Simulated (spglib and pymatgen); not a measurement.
**KV₅S₈: one structure**

Space group C2/m (No. 12); a = 17.4521 Å, b = 3.3125 Å, c = 8.7854 Å, α = γ = 90.00°, β = 104.05°

```json
[
 {"atom": "K", "site": "2d", "symmetry": "2/m", "x": "0.0000", "y": "0.5000", "z": "0.5000"},
 {"atom": "V", "site": "2a", "symmetry": "2/m", "x": "0.0000", "y": "0.0000", "z": "0.0000"},
 {"atom": "V", "site": "4i", "symmetry": "m", "x": "0.3530", "y": "0.0000", "z": "0.0135"},
 {"atom": "V", "site": "4i", "symmetry": "m", "x": "0.2922", "y": "0.0000", "z": "0.6665"},
 {"atom": "S", "site": "4i", "symmetry": "m", "x": "0.0739", "y": "0.5000", "z": "0.1677"},
 {"atom": "S", "site": "4i", "symmetry": "m", "x": "0.0836", "y": "0.0000", "z": "0.8165"},
 {"atom": "S", "site": "4i", "symmetry": "m", "x": "0.1653", "y": "0.0000", "z": "0.4922"},
 {"atom": "S", "site": "4i", "symmetry": "m", "x": "0.2398", "y": "0.0000", "z": "0.1503"}
]
```

**Question.** Which reflections appear in the electron diffraction pattern down [112]?

**Answer.** one of each Friedel pair, out to 0.71 1/Å (kinematic intensities, thin crystal, no double diffraction; above 0.5 % of the strongest):

```csv
hkl,g (1/Å),d (Å),I (%)
2 0 -1,0.145,6.902,37
4 0 -2,0.290,3.451,4.9
1 -1 0,0.308,3.251,3.0
1 1 -1,0.324,3.086,11
3 -1 -1,0.355,2.815,8.8
3 1 -2,0.397,2.520,100
6 0 -3,0.435,2.301,74
5 -1 -2,0.447,2.237,15
5 1 -3,0.502,1.993,1.5
7 -1 -3,0.562,1.781,1.8
0 2 -1,0.615,1.626,5.0
2 -2 0,0.615,1.625,1.3
7 1 -4,0.623,1.605,10
4 -2 -1,0.649,1.542,9.2
9 -1 -4,0.688,1.454,6.3
6 -2 -2,0.711,1.407,43
```

The structure is the DFT-relaxed one (GGA, GGA+U or r2SCAN) of Materials Project entry mp-1103728. Worked out with spglib and pymatgen to 0.01 Å.
